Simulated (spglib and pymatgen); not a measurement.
SrSm2Nb2O9 structure problem

Space group Cmc2₁ (No. 36); a = 25.3012 Å, b = 5.6058 Å, c = 5.6632 Å, α = β = γ = 90.00°

```
atom  site  symmetry       x       y       z
----  ----  --------  ------  ------  ------
Sr      4a       m..  0.0000  0.2478  0.1247
Sm      8b         1  0.2952  0.2844  0.4862
Nb      8b         1  0.4161  0.2537  0.1097
O       4a       m..  0.0000  0.6890  0.0834
O       8b         1  0.3452  0.3603  0.1127
O       8b         1  0.2411  0.4958  0.2445
O       8b         1  0.0642  0.0217  0.8633
O       8b         1  0.0905  0.4747  0.3147
```

Primitive lattice vectors (Å):
```
12.6506  -2.8029   0.0000
12.6506   2.8029   0.0000
 0.0000   0.0000   5.6632
```

Q: Compute the reciprocal basis b1, b2, b3 (a_i·b_j = 2π δ_ij).

A: rows in 1/Å:
```
 0.2483  -1.1208   0.0000
 0.2483   1.1208   0.0000
 0.0000   0.0000   1.1095
```

Zone volume 0.6176 Å⁻³.

Q: Reduce the Γ-centred 8×8×8 Monkhorst–Pack mesh by symmetry and time reversal: how many points are left?

A: 105 of 512.

Coordinates from mp-510544 of the Materials Project (computed, not measured). (spglib and pymatgen; tolerance 0.01 Å.)
